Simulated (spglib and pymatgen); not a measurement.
Space group P-6m2 (No. 187); a = b = 2.7431 Å, c = 8.7192 Å, α = β = 90.00°, γ = 120.00°

```json
[
 {"atom": "Tc", "site": "1f", "symmetry": "-6m2", "x": "0.6667", "y": "0.3333", "z": "0.5000"},
 {"atom": "Tc", "site": "2h", "symmetry": "3m.", "x": "0.3333", "y": "0.6667", "z": "0.2492"},
 {"atom": "Os", "site": "1e", "symmetry": "-6m2", "x": "0.6667", "y": "0.3333", "z": "0.0000"}
]
```

Question: Which reflections appear in the electron diffraction pattern down [001]?

Answer: one of each Friedel pair, out to 0.84 1/Å (kinematic intensities, thin crystal, no double diffraction; above 0.5 % of the strongest):

```tsv
hkl	g (1/Å)	d (Å)	I (%)
100	0.421	2.376	74
1 -1 0	0.421	2.376	74
010	0.421	2.376	74
2 -1 0	0.729	1.372	100
110	0.729	1.372	100
1 -2 0	0.729	1.372	100
200	0.842	1.188	18
2 -2 0	0.842	1.188	18
020	0.842	1.188	18
```

The structure is the DFT-relaxed one (GGA, GGA+U or r2SCAN) of Materials Project entry mp-1217407. (spglib and pymatgen; tolerance 0.01 Å.)
